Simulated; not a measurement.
C$_{4}$H$_{8}$NO, charge -1, singlet, geometry from GFN2-xTB (a state made from the parent by changing its charge) (a gas-phase anion, which may not be bound at this level), atoms displaced at random by about 0.03 Å a coordinate; R2SCAN/6-31G, gradient run with an electronic-structure code.

The program was given this input:
Input for the program:
```yaml
crystal:
  periodic: [false, false, false]
  atoms:
    - {symbol: C, position_ang: [1.21425256, 0.56671526, 0.38219880]}
    - {symbol: C, position_ang: [0.84155277, -0.98734801, 0.32103357]}
    - {symbol: O, position_ang: [-0.14183505, -1.21571349, -0.56667497]}
    - {symbol: C, position_ang: [-1.25774509, -0.49644957, -0.27827671]}
    - {symbol: C, position_ang: [-0.94925642, 1.00209415, 0.15208456]}
    - {symbol: N, position_ang: [0.33676031, 1.39523883, -0.24260335]}
    - {symbol: H, position_ang: [1.44117804, 0.71649914, 1.53199012]}
    - {symbol: H, position_ang: [2.28452710, 0.68598939, -0.09402233]}
    - {symbol: H, position_ang: [1.78073068, -1.57386304, 0.02516253]}
    - {symbol: H, position_ang: [0.55965916, -1.28144723, 1.36516837]}
    - {symbol: H, position_ang: [-1.82170388, -0.47553488, -1.25155615]}
    - {symbol: H, position_ang: [-1.92790051, -1.02108619, 0.41510858]}
    - {symbol: H, position_ang: [-1.72491587, 1.70066187, -0.29452253]}
    - {symbol: H, position_ang: [-1.17238897, 1.00342702, 1.28272593]}
basis:
  gaussian:
    orbitals: 6-31G
hamiltonian:
  xc: r2scan
total_charge: -1
output: {forces: true}
```

Q: Write the output that the program gives for this input, abridged.

A: 
```
Functional definition: r2SCAN
971 factors; integrals over basis functions are off by at most 1.6e-4 eV
mean field evaluation 1: about -7801.0187 eV, gradient 4.2e1 eV
mean field evaluation 2: about -7763.6868 eV, gradient 1.2e2 eV
mean field evaluation 4: about -7805.2445 eV, gradient 8.9e0 eV
mean field evaluation 8: about -7805.4126 eV, gradient 1.1e-1 eV
mean field evaluation 16: about -7805.4126 eV, gradient 3.5e-5 eV
mean field -7805.41264744 eV, -286.8436240947 hartree, gradient 3.5e-5 eV, S^2 0.000000; 0 other end points of the search recorded, 0 dependent functions left out
the calculation of the forces begins
reference -7805.41265433 eV, -286.8436243480 hartree; 24, 24 occupied and 46, 46 virtual orbitals, 971 factors
Total energy: -7805.41265433 eV, -286.8436243480 hartree
Atom 0 at     1.214253     0.566715     0.382199 Å, force     4.041250    -1.346374     0.586090 eV/Å
Atom 1 at     0.841553    -0.987348     0.321034 Å, force     4.260752     0.409137     2.554854 eV/Å
Atom 2 at    -0.141835    -1.215713    -0.566675 Å, force     0.289455    -2.481176    -2.739274 eV/Å
Atom 3 at    -1.257745    -0.496450    -0.278277 Å, force    -3.673751     2.310164    -1.602862 eV/Å
Atom 4 at    -0.949256     1.002094     0.152085 Å, force    -1.844330     0.031291     0.282873 eV/Å
Atom 5 at     0.336760     1.395239    -0.242603 Å, force    -0.769027     1.663882    -1.118013 eV/Å
Atom 6 at     1.441178     0.716499     1.531990 Å, force    -0.318928     0.149148    -0.307892 eV/Å
Atom 7 at     2.284527     0.685989    -0.094022 Å, force    -1.291824    -0.147326     0.618757 eV/Å
Atom 8 at     1.780731    -1.573863     0.025163 Å, force    -1.222030     0.384203     0.304056 eV/Å
Atom 9 at     0.559659    -1.281447     1.365168 Å, force    -0.062770    -0.303876    -0.183218 eV/Å
Atom 10 at    -1.821704    -0.475535    -1.251556 Å, force     0.167466     0.084447     0.526492 eV/Å
Atom 11 at    -1.927901    -1.021086     0.415109 Å, force    -0.132716    -0.249033     0.770435 eV/Å
Atom 12 at    -1.724916     1.700662    -0.294523 Å, force     0.360412    -0.709697     0.273165 eV/Å
Atom 13 at    -1.172389     1.003427     1.282726 Å, force     0.196040     0.205210     0.034538 eV/Å
Dipole moment:    -0.284208    -0.698124     0.105860 e Å
```
